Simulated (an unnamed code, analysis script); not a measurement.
# Calculated records

```
CoO: moments against volume
1.0
     1.50547    0.86918    2.43993
    -1.50547    0.86918    2.43993
     0.00000   -1.73837    2.43993
Co O
1 1
Direct
  0.00000 0.00000 0.00000
  0.50000 0.50000 0.50000
# method: LDA with U = 3.5 eV on Co d (ortho-atomic projectors), PAW set soft_1 (files made for PBE); collinear runs of a cell scaled along its periodic directions, from three starts (and 3 further levels or steps)
# program: the unnamed code and analysis script 1
# settings of one run: cutoff 420 eV, 7×7×7 k-mesh, Fermi-Dirac occupations, smearing width 0.05 eV, starting moments 3 0 μB
# notes: The program’s warnings: negative dielectric reading and stress SCF threshold loose. It rises fastest, by 1.5 μB between 0.78 and 0.86; the grid is too coarse to tell a step from a steep rise, and under a U the orbital filling can change as well. Both magnetic starts, which share one pattern of signs, end on one state at every size; other orders were not tried. Without spin the lowest energy lies at 0.86, under the magnetic state’s 1: moments expand the cell. The cell’s shape and the atoms were not relaxed.
# lowest run: factor 1, initial moments
# largest moment, initial start: 0.940 μB at 0.7 to 2.64 μB at 1.25
# gain by magnetism: 64.9 to 900.8 meV/atom
```

Measured cost of this study's runs, whether or not they are used above (unnamed code, SCF, CoO, 2 atoms, cutoff 420 eV), on shared hosts:

| level | k-mesh | hardware | runs | wall time |
| --- | --- | --- | --- | --- |
| LDA+U, spin-polarised | 6×6×6 | 2 threads of Arm Neoverse V2 | 1 | 11 s |
| LDA+U, spin-polarised | 7×7×7 | 1 thread of Arm Neoverse V2 | 16 | 19 to 93 s each |
| LDA+U | 7×7×7 | 1 thread of Arm Neoverse V2 | 8 | 1 to 1.6 s each |

[Logs and program files are shortened in this print: banners, set-up blocks, solver, clock and traceback lines can be left out without a mark of their own.]

[Logs are printed without paths, hosts, clocks, repeated set-up lines and the standing remarks that a program may print on its own settings, such as how far it seeks lower states.]

[Hosts, paths, dates, database ids (printed as entryN), source tags and the programs' standing remarks are cut or masked in the printed files.]
